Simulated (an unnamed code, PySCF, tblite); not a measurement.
Dissociation curve of SH, doublet.

- GFN2-xTB, 300 K electronic temperature (tblite)
- FCI = unnamed code with full CI/def2-SVP, frozen core
- UHF/def2-SVP (unnamed code)
- UMP2 = MP2 on UHF/def2-SVP, frozen core (unnamed code)
- UCCSD = CCSD on UHF/def2-SVP, frozen core (unnamed code)
- UCCSD(T) = CCSD(T) on UHF/def2-SVP, frozen core in the unnamed code
- CASSCF(7,5)/def2-SVP (unnamed code)
- MRCISD+Q = FIC MRCISD+Q on CASSCF(7,5)/def2-SVP, frozen core (unnamed code)
- NEVPT2 = SC NEVPT2 on CASSCF(7,5)/def2-SVP, frozen core in the unnamed code
- NEVPT4(SD) = FIC NEVPT4(SD) on CASSCF(7,5)/def2-SVP, frozen core (unnamed code)
- UCCSDT = CCSDT on UHF/def2-SVP, frozen core (unnamed code)
- UCCSDT(Q) = CCSDT(Q) on UHF/def2-SVP, frozen core (unnamed code)
- UKS-CAM-B3LYP = unrestricted CAM-B3LYP/def2-SVP in the unnamed code
- UKS-B3LYP = unnamed code with unrestricted B3LYP/def2-SVP
- UKS-PBE = unnamed code with unrestricted PBE/def2-SVP
- UKS-B3LYP/6-31G* = unrestricted B3LYP/6-31G*, spherical d in PySCF 2.14.0
- UKS-BP86/6-31G* = unrestricted BP86/6-31G*, spherical d run with PySCF 2.14.0
- UKS-B3LYP/LANL2DZ = PySCF with unrestricted B3LYP/LANL2DZ, with its core potentials past Ne
- UMP2/3-21G = unrestricted MP2 (frozen core)/3-21G (PySCF)

Minimum and curvature come from a quartic fit to the scan points round the minimum, the wavenumber from the most abundant isotopes. The energy at the longest distance isn't given for restricted levels, nor where a curve turns over.

```json
[
 {"method": "GFN2-xTB", "R at the minimum / Å": "1.330", "force constant / mdyn Å⁻¹": "3.46", "E(4.74 Å) − E(min) / kJ/mol": "418.5", "harmonic wavenumber / cm⁻¹": "2450"},
 {"method": "FCI", "R at the minimum / Å": "1.350", "force constant / mdyn Å⁻¹": "4.27", "E(4.74 Å) − E(min) / kJ/mol": "332.5", "harmonic wavenumber / cm⁻¹": "2720"},
 {"method": "UHF", "R at the minimum / Å": "1.338", "force constant / mdyn Å⁻¹": "4.68", "E(4.74 Å) − E(min) / kJ/mol": "247.7", "harmonic wavenumber / cm⁻¹": "2850"},
 {"method": "UMP2", "R at the minimum / Å": "1.343", "force constant / mdyn Å⁻¹": "4.52", "E(4.74 Å) − E(min) / kJ/mol": "321.5", "harmonic wavenumber / cm⁻¹": "2800"},
 {"method": "UCCSD", "R at the minimum / Å": "1.348", "force constant / mdyn Å⁻¹": "4.33", "E(4.74 Å) − E(min) / kJ/mol": "328.9", "harmonic wavenumber / cm⁻¹": "2740"},
 {"method": "UCCSD(T)", "R at the minimum / Å": "1.350", "force constant / mdyn Å⁻¹": "4.28", "E(4.74 Å) − E(min) / kJ/mol": "331.7", "harmonic wavenumber / cm⁻¹": "2730"},
 {"method": "CASSCF(7,5)", "R at the minimum / Å": "1.361", "force constant / mdyn Å⁻¹": "3.91", "E(4.74 Å) − E(min) / kJ/mol": "296.5", "harmonic wavenumber / cm⁻¹": "2600"},
 {"method": "MRCISD+Q", "R at the minimum / Å": "1.350", "force constant / mdyn Å⁻¹": "4.27", "E(4.74 Å) − E(min) / kJ/mol": "331.0", "harmonic wavenumber / cm⁻¹": "2720"},
 {"method": "NEVPT2", "R at the minimum / Å": "1.353", "force constant / mdyn Å⁻¹": "4.11", "E(4.74 Å) − E(min) / kJ/mol": "325.4", "harmonic wavenumber / cm⁻¹": "2670"},
 {"method": "NEVPT4(SD)", "R at the minimum / Å": "1.350", "force constant / mdyn Å⁻¹": "4.25", "E(4.74 Å) − E(min) / kJ/mol": "330.4", "harmonic wavenumber / cm⁻¹": "2720"},
 {"method": "UCCSDT", "R at the minimum / Å": "1.350", "force constant / mdyn Å⁻¹": "4.27", "E(4.74 Å) − E(min) / kJ/mol": "332.1", "harmonic wavenumber / cm⁻¹": "2720"},
 {"method": "UCCSDT(Q)", "R at the minimum / Å": "1.350", "force constant / mdyn Å⁻¹": "4.27", "E(4.74 Å) − E(min) / kJ/mol": "332.2", "harmonic wavenumber / cm⁻¹": "2720"},
 {"method": "UKS-CAM-B3LYP", "R at the minimum / Å": "1.353", "force constant / mdyn Å⁻¹": "4.22", "E(4.74 Å) − E(min) / kJ/mol": "359.6", "harmonic wavenumber / cm⁻¹": "2710"},
 {"method": "UKS-B3LYP", "R at the minimum / Å": "1.357", "force constant / mdyn Å⁻¹": "4.06", "E(4.74 Å) − E(min) / kJ/mol": "360.5", "harmonic wavenumber / cm⁻¹": "2660"},
 {"method": "UKS-PBE", "R at the minimum / Å": "1.366", "force constant / mdyn Å⁻¹": "3.91", "E(4.74 Å) − E(min) / kJ/mol": "361.2", "harmonic wavenumber / cm⁻¹": "2610"},
 {"method": "UKS-B3LYP/6-31G*", "R at the minimum / Å": "1.355", "force constant / mdyn Å⁻¹": "4.08", "E(4.74 Å) − E(min) / kJ/mol": "353.9", "harmonic wavenumber / cm⁻¹": "2660"},
 {"method": "UKS-BP86/6-31G*", "R at the minimum / Å": "1.366", "force constant / mdyn Å⁻¹": "3.86", "E(4.74 Å) − E(min) / kJ/mol": "404.9", "harmonic wavenumber / cm⁻¹": "2590"},
 {"method": "UKS-B3LYP/LANL2DZ", "R at the minimum / Å": "1.389", "force constant / mdyn Å⁻¹": "3.49", "E(4.74 Å) − E(min) / kJ/mol": "316.7", "harmonic wavenumber / cm⁻¹": "2460"},
 {"method": "UMP2/3-21G", "R at the minimum / Å": "1.377", "force constant / mdyn Å⁻¹": "3.49", "E(4.74 Å) − E(min) / kJ/mol": "241.2", "harmonic wavenumber / cm⁻¹": "2460"}
]
```

The scan ran from 1.02 to 5.35 Å; beyond the distances shown full CI changes its symmetry label. The unrestricted determinant behind UHF, UMP2, UCCSD, UCCSD(T), UCCSDT, UCCSDT(Q), UMP2/3-21G is spin-contaminated at 1.82 to 4.74 Å (<S²> up to 1.8, against 0.75 for a pure doublet). The unrestricted determinant behind UKS-CAM-B3LYP, UKS-B3LYP, UKS-PBE, UKS-B3LYP/6-31G*, UKS-BP86/6-31G* is spin-contaminated at 2.25 to 4.74 Å (<S²> up to 1.8, against 0.75 for a pure doublet). The unrestricted determinant behind UKS-B3LYP/LANL2DZ is spin-contaminated at 2.25 to 4.74 Å (<S²> up to 1.7, against 0.75 for a pure doublet).
